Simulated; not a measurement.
Step by step: reaction energy

Consider the reaction energy. Reaction: 1/2 Ti (hcp) + 7/2 TiO2 (rutile) → Ti4O7 (P-1). Negative: the products are lower in energy.

Ti4O7 (P-1), 22 atoms in the cell; metallic (partly filled levels) with PBE; spin state with PBE: parallel moments, net moment 1.7 μB a cell. Conventional cell: a = 5.6269 Å, b = 6.9440 Å, c = 7.1707 Å, α = 64.19°, β = 71.07°, γ = 75.10°.

TiO2 (rutile, P4₂/mnm), 6 atoms in the cell; spin state with PBE: run without spin. Conventional cell: a = 4.643 Å, b = 4.643 Å, c = 2.964 Å, α = 90.00°, β = 90.00°, γ = 90.00°.

Setting: static, neutral cells (PAW) whose structures rest at the PBE level. The program runs with its default PAW set. Other levels take these structures. The lattices are those relaxed with PBE, so at other levels the solids can be strained. Larger cells are relaxed from a start prepared with the learned potential CHGNet, on a coarser mesh till forces fall under 0.03 eV/Å, which some starts already meet. A dispersion term (D3(BJ), or D4 for r2SCAN) was computed beside these levels and is taken off wherever the name lacks it. The PAW files were made for PBE and serve at the other functionals too. Space groups of crystals are read within 0.01 Å. No search over spin orders was made beyond those shown. Where moments are parallel, another order may lie lower. The state moves with the level: Ti4O7 (P-1) has a net moment of 3.9 μB with r2SCAN and 1.7 μB with PBE.

Total energies of the cells in eV, at zero smearing width. They compare only within one column; the weights balance every element.

```tsv
cell	atoms	weight	r2SCAN
Ti4O7 (P-1)	22	+2	-28030.54511
Ti (hcp)	2	−1	-5008.73695
TiO2 (rutile)	6	−7	-7292.55330
```

r2SCAN: 2 × (-28030.54511) − (-5008.73695) − 7 × (-7292.55330) = -4.480 eV; dividing by 4 gives -1.12 eV.

What follows from the r2SCAN value: Per mole of the reaction as written, -1.120 eV × 96.485 = -108.1 kJ.
